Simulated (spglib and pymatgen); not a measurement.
# Ba$_{3}$TiFe$_{2}$O$_{9}$ in P6₃mc

Space group P6₃mc (No. 186); a = b = 5.775 Å, c = 14.118 Å, α = β = 90.00°, γ = 120.00°

```
atom  site  symmetry       x       y       z
----  ----  --------  ------  ------  ------
Ba      2b       3m.  0.3333  0.6667  0.0968
Ba      2b       3m.  0.3333  0.6667  0.4169
Ba      2a       3m.  0.0000  0.0000  0.2475
Ti      2b       3m.  0.6667  0.3333  0.3518
Fe      2b       3m.  0.6667  0.3333  0.1580
Fe      2a       3m.  0.0000  0.0000  0.0018
O       6c       .m.  0.3421  0.1710  0.0814
O       6c       .m.  0.3352  0.1676  0.4163
O       6c       .m.  0.5200  0.0399  0.2447
```

All O atoms are moved by 0.15 Å along [111], the rest is kept.

Problem. Which space group has the crystal after this change?

Solution. Monoclinic, point group m (order 2, from 12), Pearson symbol mS60. Sites in one of the equivalent settings:

Space group Cc (No. 9); a = 5.7745 Å, b = 10.0018 Å, c = 14.1185 Å, α = β = γ = 90.00°

```csv
atom,site,symmetry,x,y,z
Ba,4a,1,0.0000,0.6667,0.0968
Ba,4a,1,0.0000,0.6667,0.4169
Ba,4a,1,0.0000,0.0000,0.2475
Ti,4a,1,0.0000,0.3333,0.3518
Fe,4a,1,0.0000,0.3333,0.1580
Fe,4a,1,0.0000,0.0000,0.0018
O,4a,1,0.2664,0.0855,0.5912
O,4a,1,0.0098,0.1710,0.0912
O,4a,1,0.2533,0.4145,0.0912
O,4a,1,0.2584,0.4162,0.4261
O,4a,1,0.0098,0.1676,0.4261
O,4a,1,0.2612,0.0838,0.9261
O,4a,1,0.2299,0.2600,0.2545
O,4a,1,0.0098,0.4800,0.2545
O,4a,1,0.2898,0.2400,0.7545
```

The structure is the DFT-relaxed one (GGA, GGA+U or r2SCAN) of Materials Project entry mp-1228231. Worked out with spglib and pymatgen to 0.01 Å.
